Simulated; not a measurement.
DFT, PBE, plane waves, the program's default PAW files: RbIO3, long cell, atoms displaced (from the phase in space group 160, mp-27193) (O21Rb7I7), 35 atoms. Basis and mesh were picked for this test and aren't claimed converged.

```
Item                                                            Result
------------------------------  --------------------------------------
cell                            4.52, 4.52, 31.64 Å; 89.7, 89.7, 89.7°
distance to the nearest atom                            1.75 to 3.09 Å
task                                                      single point
k mesh                                                           4×4×1
hamiltonian.xc                                                     pbe
kind of files                                                      paw
scf.occupations.method                                     fermi_dirac
scf.occupations.width                                          0.05 eV
output.forces                                                     true
binding of workers (--pin)                                         off
k-point pools (--kpoint-pools)                                       1
memory maximum (--max-ram)                                        8GiB
accuracy                                              medium (default)
basis.precision                                         auto (default)
basis.xc_grid                                              2 (default)
scf.eigensolver.kind                                    auto (default)
scf.convergence.dr2_threshold                    6.46104e-07 (default)
scf.lower_state_search                                 light (default)
k-points after symmetry                                             10
bands at the start                                                 189
electrons                                                          308
plane waves at Γ                                                 12649
cutoff (eV)                                                        420
FFT grid                                                     32×32×216
symmetry operations                                                  1
```

Settings of this run: scf.mixing.algorithm = auto, scf.mixing.preconditioner = kerker, scf.algorithm = auto; 4 threads.

```
iteration  dr2 (eV)    Hψ
---------  --------  ----
1           8.56e-2  9119
2           5.35e-2  3731
3           4.00e-2  1617
4           2.79e-2  1617
5           2.09e-2  1826
6           1.02e-2  2201
7           5.40e-3  2550
8           2.38e-3  2342
9           1.68e-3  2564
10          1.09e-3  2189
11          9.14e-4  1623
12          8.51e-4  1617
13          7.00e-4  1650
14          6.04e-4  1742
15          4.21e-4  1788
16          2.58e-4  2056
17          1.89e-4  2569
18          1.06e-4  1807
19          7.73e-5  2119
20          3.33e-5  2177
21          1.91e-5  2258
22          9.76e-6  2703
23          2.88e-6  2612
24          1.95e-6  2115
25          9.78e-7  2271
26          7.59e-7  5348
27          5.61e-7  4970
```

It converged after 27 SCF iterations (all cycles of the run, searches included).

Q: The cycle is slow. Which setting should be changed?

A: This is not unique; one that fits is scf.mixing.preconditioner = auto (default) (9 SCF iterations (all cycles of the run, searches included)) or scf.mixing.preconditioner = none (9 SCF iterations (all cycles of the run, searches included)) or scf.mixing.preconditioner = local_kerker (9 SCF iterations (all cycles of the run, searches included)) or scf.mixing.preconditioner = kerker_dos (9 SCF iterations (all cycles of the run, searches included)) or scf.mixing.preconditioner = resta (9 SCF iterations (all cycles of the run, searches included)) or scf.mixing.preconditioner = ldos (10 SCF iterations (all cycles of the run, searches included)), all else kept. The other changes of this size gave: scf.mixing.algorithm = broyden (24). With more settings changed, the fewest of all runs of this system: scf.mixing.preconditioner = auto (default), scf.algorithm = direct_min (7). The first change moves the result by: energy under 0.001 meV/atom, forces (largest component) 0.70 meV/Å. Counts are of single runs.

Keys are those of the program.
